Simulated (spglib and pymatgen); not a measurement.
# K$_{2}$CuF$_{4}$ structure problem

Space group I4₁/acd, origin choice 1 (No. 142); a = 5.8145 Å, b = 5.8145 Å, c = 25.3860 Å, α = 90.00°, β = 90.00°, γ = 90.00°

```tsv
atom	site	symmetry	x	y	z
K	16d	2..	0.0000	0.0000	0.0710
Cu	8b	2.22	0.0000	0.0000	0.2500
F	16f	..2	0.2318	0.2318	0.2500
F	16d	2..	0.0000	0.0000	0.1733
```

Compute the powder pattern for neutron radiation (λ = 1.5401 Å).

Simulated powder pattern, neutron, λ = 1.5401 Å (kinematic, ideal powder, no thermal factors, coherent scattering alone; the 30 strongest lines at most, above 1 %, up to 2θ = 90°):

| 2θ (°) | I/Imax (%) | hkl |
|---|---|---|
| 13.94 | 59 | (004) |
| 22.71 | 47 | (112) |
| 30.72 | 33 | (200) |
| 33.88 | 18 | (204) |
| 41.77 | 19 | (1 1 10) |
| 42.11 | 54 | (208) |
| 42.69 | 43 | (0 0 12) |
| 44.00 | 100 | (220) |
| 46.38 | 22 | (224) |
| 50.07 | 19 | (312) |
| 53.51 | 13 | (2 0 12) |
| 55.31 | 11 | (1 1 14) |
| 58.07 | 15 | (0 0 16) |
| 62.28 | 18 | (3 1 10) |
| 62.98 | 87 | (2 2 12) |
| 63.98 | 53 | (400) |
| 65.84 | 12 | (404) |
| 68.82 | 8.4 | (332) |
| 72.64 | 18 | (420) |
| 73.23 | 13 | (3 1 14) |
| 74.40 | 7.6 | (424) |
| 75.63 | 39 | (2 2 16) |
| 79.36 | 8.7 | (3 3 10) |
| 79.59 | 36 | (428) |
| 79.99 | 62 | (4 0 12) |
| 82.90 | 25 | (2 0 20) |
| 85.38 | 12 | (512) |
| 87.76 | 5.8 | (1 1 22) |
| 88.08 | 16 | (4 2 12) |
| 89.55 | 7.4 | (3 3 14) |

Coordinates from mp-2865 of the Materials Project (computed, not measured). Worked out with spglib and pymatgen to 0.01 Å.
